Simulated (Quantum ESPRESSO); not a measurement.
# Collinear magnetic orders of LiMnTe2 with Quantum ESPRESSO

A self-consistent run ends on one state, which hangs on the start. Several orders of LiMnTe2 are started in Quantum ESPRESSO and their energies compared.

Method: PBE; plane waves with GBRV 1.5 PBE potentials, no spin-orbit coupling, in Quantum ESPRESSO 7.5.

This is a report of a sequence of runs, with most program output left out.

## (1) Set-up

The structure is trigonal, space group P3m1 (No. 156). Conventional cell: a = 4.241 Å, b = 4.241 Å, c = 7.213 Å, α = 90.00°, β = 90.00°, γ = 120.00°. Li has 6 Te at 2.84 to 3.21 Å nearest. Nearest to Mn lie 4 Te at 2.54 to 2.71 Å. Nearest to Te lie 1 Mn at 2.54 Å and 3 Li at 2.84 Å. Te has 3 Mn at 2.71 Å and 3 Li at 3.21 Å nearest. Farther neighbours and most contacts between anions are not listed.

The cell comes from Materials Project 2023-11-01, a database of computed structures, and need not be the stable phase.

## (2) Run 1 (ferro +)

The signs are those of the starting moments on the seeded atoms, the atoms that are given a moment.

ASE passes magmoms on as starting_magnetization. pw.x reads values of 1 or more as Bohr magnetons; where all are smaller, it reads them as fractions of the valence charge.

pw.py

```python
from ase import Atoms
from ase.calculators.espresso import Espresso, EspressoProfile

atoms = Atoms(['Li', 'Mn', 'Te', 'Te'],
    cell=[[4.24067594, 0.0, 0.0],
         [-2.12033797, 3.67253309, 0.0],
         [0.0, 0.0, 7.213493]],
    scaled_positions=[[0.0, 0.0, 0.796971],
         [0.33333333, 0.66666667, 0.34877],
         [0.33333333, 0.66666667, 0.997302],
         [0.66666667, 0.33333333, 0.509657]],
    pbc=True,
    magmoms=[0.0, 4.5, 0.0, 0.0])
input_data = {
    'control': {'calculation': 'scf', 'prefix': 'pwscf', 'outdir': './tmp', 'disk_io': 'nowf', 'tprnfor': True, 'tstress': True},
    'system': {'ecutwfc': 40.0, 'ecutrho': 280.0, 'nbnd': 25, 'occupations': 'smearing', 'smearing': 'fd', 'degauss': 0.00367493, 'nspin': 2},
    'electrons': {'conv_thr': 8e-09, 'electron_maxstep': 150, 'mixing_beta': 0.3},
}
atoms.calc = Espresso(
    profile=EspressoProfile(command='mpirun -n 2 pw.x -nk 2', pseudo_dir='pseudo'),
    pseudopotentials={'Te': 'te_pbe_v1.uspp.F.UPF', 'Li': 'li_pbe_v1.4.uspp.F.UPF', 'Mn': 'mn_pbe_v1.5.uspp.F.UPF'},
    input_data=input_data,
    kpts=(6, 6, 6),
    koffset=(0, 0, 0))
atoms.get_potential_energy()
energy = atoms.calc.results['free_energy']
print(f'free energy: {energy:.6f} eV')
print('site moments (muB):', atoms.get_magnetic_moments().round(3))
```

espresso.pwi

```
&CONTROL
   calculation      = 'scf'
   tstress          = .true.
   tprnfor          = .true.
   outdir           = './tmp'
   prefix           = 'pwscf'
   disk_io          = 'nowf'
   pseudo_dir       = 'pseudo'
/
&SYSTEM
   nbnd             = 25
   ecutwfc          = 40.0
   ecutrho          = 280.0
   occupations      = 'smearing'
   degauss          = 0.00367493
   smearing         = 'fd'
   nspin            = 2
   starting_magnetization(1) = 0.0
   starting_magnetization(2) = 4.5
   starting_magnetization(3) = 0.0
   ntyp             = 3
   nat              = 4
   ibrav            = 0
/
&ELECTRONS
   electron_maxstep = 150
   conv_thr         = 8e-09
   mixing_beta      = 0.3
/
&IONS
/
&CELL
/
&FCP
/
&RISM
/
ATOMIC_SPECIES
Li  6.94 li_pbe_v1.4.uspp.F.UPF
Mn  54.938044 mn_pbe_v1.5.uspp.F.UPF
Te  127.6 te_pbe_v1.uspp.F.UPF

K_POINTS automatic
6 6 6  0 0 0

CELL_PARAMETERS angstrom
4.24067594000000 0.00000000000000 0.00000000000000
-2.12033797000000 3.67253309000000 0.00000000000000
0.00000000000000 0.00000000000000 7.21349300000000

ATOMIC_POSITIONS angstrom
Li  0.0000000000 0.0000000000 5.7489447297  
Mn  -0.0000000212 2.4483554056 2.5158499536  
Te  -0.0000000212 2.4483554056 7.1940309959  
Te  2.1203379912 1.2241776844 3.6764072019
```

Started as:

```sh
> OMP_NUM_THREADS=1 python3 pw.py > pw.log
```

Elapsed: 75 s, on 2 MPI ranks of Arm Neoverse V2, shared host; peak memory 0.56 GiB.

Spin moment in the atom's sphere by atom:

| atom | spin moment in the atom's sphere (μB) |
| --- | --- |
| Li1 | 0.01 |
| Mn2 | 3.89 |
| Te3 | -0.13 |
| Te4 | -0.03 |

Read from the output:

```
smearing term TS       : 0.01842 eV
pressure               : 0.1684 GPa
magnetization          : 4.072 μB
absolute magnetization : 4.705 μB
final state            : ferromagnetic
```

## (3) Run 2, typed as antiferro q=(0,1/2,0) +−

The cell is doubled to 8 atoms to hold this order. The wavevector q is in fractions of the reciprocal vectors of the crystal's primitive cell, as the cells of these inputs are built from it; moments change sign between cells as cos(2π q·R).

pw.py

```python
from ase import Atoms
from ase.calculators.espresso import Espresso, EspressoProfile

atoms = Atoms(['Li', 'Li', 'Mn', 'Mn', 'Te', 'Te', 'Te', 'Te'],
    cell=[[4.24067594, 0.0, 0.0],
         [-4.24067594, 7.34506618, 0.0],
         [0.0, 0.0, 7.213493]],
    scaled_positions=[[0.0, 0.0, 0.796971],
         [0.0, 0.5, 0.796971],
         [0.33333333, 0.33333334, 0.34877],
         [0.33333333, 0.83333334, 0.34877],
         [0.33333333, 0.33333334, 0.997302],
         [0.33333333, 0.83333334, 0.997302],
         [0.66666667, 0.16666666, 0.509657],
         [0.66666667, 0.66666667, 0.509657]],
    pbc=True,
    magmoms=[0.0, 0.0, 4.5, -4.5, 0.0, 0.0, 0.0, 0.0])
input_data = {
    'control': {'calculation': 'scf', 'prefix': 'pwscf', 'outdir': './tmp', 'disk_io': 'nowf', 'tprnfor': True, 'tstress': True},
    'system': {'ecutwfc': 40.0, 'ecutrho': 280.0, 'nbnd': 41, 'occupations': 'smearing', 'smearing': 'fd', 'degauss': 0.00367493, 'nspin': 2},
    'electrons': {'conv_thr': 1.6e-08, 'electron_maxstep': 150, 'mixing_beta': 0.3},
}
atoms.calc = Espresso(
    profile=EspressoProfile(command='mpirun -n 2 pw.x -nk 2', pseudo_dir='pseudo'),
    pseudopotentials={'Te': 'te_pbe_v1.uspp.F.UPF', 'Li': 'li_pbe_v1.4.uspp.F.UPF', 'Mn': 'mn_pbe_v1.5.uspp.F.UPF'},
    input_data=input_data,
    kpts=(6, 3, 6),
    koffset=(0, 0, 0))
atoms.get_potential_energy()
energy = atoms.calc.results['free_energy']
print(f'free energy: {energy:.6f} eV')
print('site moments (muB):', atoms.get_magnetic_moments().round(3))
```

Started as:

```sh
> OMP_NUM_THREADS=1 python3 pw.py > pw.log
```

Run time: 5.9 min. Hardware: 2 MPI ranks; peak memory 1 GiB; 12 min of CPU time.

Spin moment in the atom's sphere by atom:

| atom | spin moment in the atom's sphere (μB) |
| --- | --- |
| Li1 | 0.01 |
| Li2 | -0.01 |
| Mn3 | 3.82 |
| Mn4 | -3.82 |
| Te5 | -0.09 |
| Te6 | 0.09 |
| Te7 | -0.02 |
| Te8 | 0.02 |

Read from the output:

* smearing term TS: 0.05578 eV
* pressure: -0.0628 GPa
* magnetization: 0 μB
* absolute magnetization: 8.964 μB
* final state: antiferromagnetic

## (4) Run 3 (no spin polarisation)

pw.py

```python
from ase import Atoms
from ase.calculators.espresso import Espresso, EspressoProfile

atoms = Atoms(['Li', 'Mn', 'Te', 'Te'],
    cell=[[4.24067594, 0.0, 0.0],
         [-2.12033797, 3.67253309, 0.0],
         [0.0, 0.0, 7.213493]],
    scaled_positions=[[0.0, 0.0, 0.796971],
         [0.33333333, 0.66666667, 0.34877],
         [0.33333333, 0.66666667, 0.997302],
         [0.66666667, 0.33333333, 0.509657]],
    pbc=True)
input_data = {
    'control': {'calculation': 'scf', 'prefix': 'pwscf', 'outdir': './tmp', 'disk_io': 'nowf', 'tprnfor': True, 'tstress': True},
    'system': {'ecutwfc': 40.0, 'ecutrho': 280.0, 'nbnd': 23, 'occupations': 'smearing', 'smearing': 'fd', 'degauss': 0.00367493},
    'electrons': {'conv_thr': 8e-09, 'electron_maxstep': 150, 'mixing_beta': 0.3},
}
atoms.calc = Espresso(
    profile=EspressoProfile(command='mpirun -n 2 pw.x -nk 2', pseudo_dir='pseudo'),
    pseudopotentials={'Te': 'te_pbe_v1.uspp.F.UPF', 'Li': 'li_pbe_v1.4.uspp.F.UPF', 'Mn': 'mn_pbe_v1.5.uspp.F.UPF'},
    input_data=input_data,
    kpts=(6, 6, 6),
    koffset=(0, 0, 0))
atoms.get_potential_energy()
energy = atoms.calc.results['free_energy']
print(f'free energy: {energy:.6f} eV')
```

Started as:

```sh
> OMP_NUM_THREADS=1 python3 pw.py > pw.log
```

Elapsed: 36 s, on 2 MPI ranks; peak memory 0.33 GiB; 71 s of CPU time.

Numbers from this step:

```yaml
smearing_term_ts: 0.07655 eV
pressure: -5.341 GPa
final_state: non-magnetic (no spin polarisation)
```

## (5) Energies of the orders

An order is kept where moments of 0.15 μB or more survive with the typed signs; meshes match where a doubled cell samples the same k points as the first cell.

Orders:

| start | final state | typed order kept | energy over the lowest (meV a seeded atom) | largest site moment (μB) | net moment (μB a cell of the first run) | mesh matched | CPU time (s) |
| --- | --- | --- | --- | --- | --- | --- | --- |
| ferro + | ferromagnetic | yes | 0 | 3.89 | 4.072 | yes | 150.1 |
| antiferro q=(0,1/2,0) +- | antiferromagnetic | yes | 39.46 | 3.821 | 0 | yes | 710 |
| no spin polarisation | non-magnetic | - | 1740 | 0 | 0 | yes | 70.92 |

## (6) What came out

```json
{
 "lowest state found": "ferromagnetic (from ferro +)",
 "largest site moment": "3.89 μB",
 "next state with moments": "antiferromagnetic, 39.5 meV a seeded atom higher",
 "state without moments": "1740 meV a seeded atom higher"
}
```

What this shows: Forming the moments gains more than four times the spread of the orders, as local moments do. This is the lowest of 3 collinear or spinless starts, no proof of the ground state.

[Logs and program files are shortened in this print: banners, set-up blocks, solver, clock and traceback lines can be left out without a mark of their own.]

[Logs are printed without paths, hosts, clocks, repeated set-up lines and the standing remarks that a program may print on its own settings, such as how far it seeks lower states.]

[Hosts, paths, dates, database ids (printed as entryN), source tags and the programs' standing remarks are cut or masked in the printed files.]

[Where a cell is said to come from a database of computed structures, the database is the Materials Project.]
